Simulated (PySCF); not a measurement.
Gas-phase reaction: 4 ZrOCl₂ + 2 OH → 2 ZrCl₃OH + 2 ZrO₂ + Cl₂

Energies from PySCF (xtb for GFN2), thermal terms from the rigid-rotor harmonic-oscillator model, ideal gas at 1 bar. S°(298 K) at PBE0/def2-TZVP differs from the NASA 1993 table for ZrO₂ (-6 J/mol/K); whether the harmonic model or the table's entry is off was not settled. † marks an energy on the PBE0/def2-TZVP geometry and frequencies; other levels use their own. CCSD(T) freezes the core. Open shells (unrestricted): OH (multiplicity 2, electronic degeneracy 4); the rest are closed-shell singlets. GFN2 has no spin-polarisation term. Spin-orbit splitting is ignored; it lowers the true energy and changes the entropy of OH. Zr: scalar-relativistic def2 core potential, no spin-orbit coupling. ZrOCl₂, ZrCl₃OH: computed as isolated molecules; such fragments, hydroxides, amides, oligomers or adducts are transient or little studied in the gas. CCSD(T) isn't extrapolated to the basis-set limit; its ΔH°(298 K) is -138.4 kJ in def2-SVP and -145.5 kJ in def2-TZVPP. The harmonic model lacks anharmonicity and excited electronic states, which grow with temperature; levels with a mode under 35 cm⁻¹ are left out. Soft modes under 120 cm⁻¹ make the harmonic entropy rough for ZrOCl₂, ZrCl₃OH. Warning, large T1 diagnostic: ZrO₂ (CCSD(T)/def2-TZVPP†).

| level | ΔE electronic, kJ | ΔH°(298 K), kJ | ΔS°(298 K), J/K | ΔG°(600 K), kJ |
|---|---|---|---|---|
| BLYP/def2-TZVP† | -236 | -224 | -206 | -101 |
| CCSD(T)/def2-TZVPP† | -157 | -146 | -206 | -22 |
| GFN2-xTB | -353 | -346 | -156 | -254 |
| PBE/def2-TZVP† | -259 | -247 | -206 | -124 |
| PBE0/def2-QZVP† | -178 | -166 | -206 | -43 |
| PBE0/def2-SVP† | -176 | -164 | -206 | -41 |
| r2SCAN/def2-TZVP† | -197 | -186 | -206 | -62 |
| LDA/def2-TZVP† | -407 | -395 | -206 | -272 |
| ωB97X-V/def2-TZVP† | -171 | -160 | -206 | -36 |
ΔH° is lowest at LDA/def2-TZVP† and highest at CCSD(T)/def2-TZVPP†. No reference value is set beside these.
